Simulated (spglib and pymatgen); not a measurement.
# Ba$_{3}$Cu$_{17}$AgP$_{6}$ structure problem

Space group C2/m (No. 12); a = 17.3905 Å, b = 5.8452 Å, c = 10.4473 Å, α = γ = 90.00°, β = 123.70°

```
atom  site  symmetry       x       y       z
----  ----  --------  ------  ------  ------
Ba      2b       2/m  0.0000  0.5000  0.0000
Ba      4i         m  0.3373  0.5000  0.0124
Cu      8j         1  0.1922  0.2478  0.3245
Cu      8j         1  0.0343  0.2678  0.3317
Cu      8j         1  0.3520  0.2293  0.3308
Cu      4i         m  0.1693  0.0000  0.5004
Cu      2d       2/m  0.0000  0.5000  0.5000
Cu      4i         m  0.3256  0.0000  0.5023
Ag      2c       2/m  0.5000  0.5000  0.5000
P       4i         m  0.0701  0.0000  0.2127
P       4i         m  0.4061  0.0000  0.2185
P       4i         m  0.2379  0.5000  0.2117
```

Which lines does a powder of this crystal give with Cu Kα radiation (λ = 1.54184 Å)?

Simulated powder pattern, Cu Kα, λ = 1.54184 Å (kinematic, ideal powder, no thermal factors, no anomalous dispersion; the 30 strongest lines at most, above 1 %, up to 2θ = 90°):

```
2θ (°)  d (Å)  I/Imax (%)                  hkl
------  -----  ----------  -------------------
10.18   8.692          92                (001)
21.59   4.116          12             (-3 1 1)
23.92   3.720          29       (-3 1 2)+(310)
29.90   2.988          63       (311)+(-3 1 3)
30.86   2.897          17                (003)
32.32   2.770         9.6                (021)
32.57   2.750         9.6    (-6 0 3)+(-6 0 1)
37.07   2.425          64                (022)
37.29   2.411          62       (600)+(-6 0 4)
37.98   2.369          20       (-3 1 4)+(312)
41.56   2.173         6.9                (004)
44.00   2.058         100             (-6 2 2)
44.01   2.058          30                (023)
44.20   2.049          28       (601)+(-6 0 5)
45.28   2.003         8.5    (-6 2 3)+(-6 2 1)
52.47   1.744          29                (024)
52.64   1.739          30       (-6 0 6)+(602)
53.94   1.700          12       (-3 3 3)+(331)
54.27   1.690          11    (-9 1 1)+(-9 1 5)
54.71   1.678          12       (-6 2 5)+(621)
62.12   1.494          12       (622)+(-6 2 6)
63.68   1.461          15                (040)
64.28   1.449          14            (-12 0 4)
64.30   1.449          12                (006)
76.18   1.250          13       (640)+(-6 4 4)
76.59   1.244          12  (-12 2 2)+(-12 2 6)
80.78   1.190         7.0       (641)+(-6 4 5)
81.20   1.185          11                (624)
81.20   1.185          11             (-6 2 8)
87.12   1.119          13       (642)+(-6 4 6)
```

Structure: Materials Project mp-1228373, relaxed with DFT. Analysis: spglib and pymatgen, 0.01 Å.
